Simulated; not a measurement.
**Quick settings and what they miss: LaYMg6 (P1, 8 atoms in the cell)**

Self-consistent single point.

```
CELL_PARAMETERS angstrom
      5.23570     0.00000     0.00000
      0.00000     3.51211     5.70136
      0.00000    -3.51211     5.70136
ATOMIC_POSITIONS crystal
  La 0.50087 0.59996 0.59809
  Y  0.99584 0.90432 0.90308
  Mg 0.00271 0.93170 0.38442
  Mg 0.99840 0.38342 0.93319
  Mg 0.99856 0.41025 0.41664
  Mg 0.50284 0.57530 0.11176
  Mg 0.50212 0.11237 0.57068
  Mg 0.49866 0.08270 0.08217
```

Level of theory: PBEsol, default PAW files made with PBE (plane waves).

Base settings: basis.ecutwfc = 420 eV; kpoints.mp_grid.grid = 5 4 4; hamiltonian.xc = pbesol; hamiltonian.pseudopotentials = {kind: paw} (the program's default PAW files); scf.occupations.method = cold; scf.occupations.width = 0.1 eV.

Tight run (finer mesh or higher cutoff; not a proven limit): basis.ecutwfc: 420 eV → 590 eV; kpoints.mp_grid.grid: 5 4 4 → 7 6 6; scf.convergence.dr2_threshold: default (1e-07 eV) → 1e-09 eV. It gave Fermi level (on the code's own zero) 6.79 eV; pressure -0.95 GPa; largest force (vector length) 0.166 eV/Å.

Quick runs, as changes from the base:
- A: the base itself
- B: basis.ecutwfc: 420 eV → 250 eV; kpoints.mp_grid.grid: 5 4 4 → 3 3 3; kpoints.mp_grid.shift: default → 0.5 0.5 0.5; scf.convergence.dr2_threshold: default (1e-07 eV) → 0.0001 eV
- C: basis.ecutwfc: 420 eV → 295 eV; kpoints.mp_grid.grid: 5 4 4 → 4 4 4; scf.occupations.method: cold → methfessel_paxton; scf.occupations.width: 0.1 eV → 0.2 eV; kpoints.mp_grid.shift: default → 0.5 0.5 0.5
- D: basis.ecutwfc: 420 eV → 210 eV; kpoints.mp_grid.grid: 5 4 4 → 2 2 2; scf.occupations.width: 0.1 eV → 0.272 eV; kpoints.mp_grid.shift: default → 0.5 0.5 0.5; scf.convergence.dr2_threshold: default (1e-07 eV) → 0.001 eV
- E: basis.ecutwfc: 420 eV → 210 eV; kpoints.mp_grid.grid: 5 4 4 → 4 4 4; hamiltonian.xc: pbesol → lda [LDA (PW92)]

Energies are extrapolated to zero smearing width, which holds to low order in the width alone.

Dashes: energy of E, another energy zero.

† marks runs with another functional, U, potentials or spin treatment: their distance from the tight run is not a convergence error alone.

The count of work is k-points × plane waves × bands × iterations; it is no time. 

Pressures in the table are the program's without its Pulay estimate, at a fixed set of plane waves; the tight run's value above holds the estimate.

The starting cell comes from a database of computed structures (which also holds hypothetical and non-ambient phases and stackings), without a prior relaxation at this level. Its atoms were displaced at random from the sites of space group no. 38.

| run | energy less tight (meV/atom) | pressure less tight (GPa) | largest miss in a force vector (eV/Å) | count of work / tight |
|---|---|---|---|---|
| A | -2.0 | -0.07 | 0.050 | 0.17 |
| B | 189.9 | -8.41 | 0.074 | 0.019 |
| C | 26.7 | -1.52 | 0.033 | 0.078 |
| D | 1030.7 | -36.27 | 0.111 | 0.0033 |
| E† | – | -37.34 | 0.108 | 0.052 |

Among the runs at the tight run's level, the energy misses run from 2.0 to 1030.7 meV/atom.

Left out of this page: 1 run of the series outside the window shown, repeating another row's setting, or not comparable.

Keys are those of the program.
